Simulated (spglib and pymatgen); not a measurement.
**Tc₂As₃ structure problem**

```
CELL_PARAMETERS angstrom
      6.63753     0.00000     0.00000
     -1.67175     6.43655     0.00000
     -0.76950    -1.87669     7.74304
ATOMIC_POSITIONS crystal
  Tc 0.57580 0.08560 0.85740
  Tc 0.42420 0.91440 0.14260
  Tc 0.57300 0.63140 0.86630
  Tc 0.42700 0.36860 0.13370
  Tc 0.13660 0.46980 0.63530
  Tc 0.86340 0.53020 0.36470
  Tc 0.12560 0.91050 0.62500
  Tc 0.87440 0.08950 0.37500
  As 0.40800 0.26340 0.65150
  As 0.59200 0.73660 0.34850
  As 0.43490 0.76420 0.61580
  As 0.56510 0.23580 0.38420
  As 0.87360 0.14120 0.68530
  As 0.12640 0.85880 0.31470
  As 0.84700 0.62830 0.67890
  As 0.15300 0.37170 0.32110
  As 0.79370 0.45460 0.03590
  As 0.20630 0.54540 0.96410
  As 0.80880 0.96670 0.04860
  As 0.19120 0.03330 0.95140
```

Question: Give it as an XYZ file.

Answer: 
```xyz
20
Lattice="6.6375 0.0000 0.0000 -1.6718 6.4366 0.0000 -0.7695 -1.8767 7.7430" Properties=species:S:1:pos:R:3 pbc="T T T"
Tc     3.0190    -1.0581     6.6389
Tc     1.1773     5.6180     1.1042
Tc     2.0811     2.4383     6.7078
Tc     2.1151     2.1216     1.0352
Tc    -0.3676     1.8316     4.9192
Tc     4.5638     2.7282     2.8239
Tc    -1.1694     4.6876     4.8394
Tc     5.3657    -0.1277     2.9036
As     1.7664     0.4727     5.0446
As     2.4298     4.0871     2.6985
As     1.1353     3.7631     4.7682
As     3.0610     0.7967     2.9749
As     5.0352    -0.3773     5.3063
As    -0.8389     4.9371     2.4367
As     4.0492     2.7700     5.2568
As     0.1471     1.7899     2.4863
As     4.4806     2.8587     0.2780
As    -0.2843     1.7012     7.4651
As     3.7150     6.1310     0.3763
As     0.4813    -1.5711     7.3667
```

Coordinates from mp-8886 of the Materials Project (computed, not measured). Worked out with spglib and pymatgen to 0.01 Å.
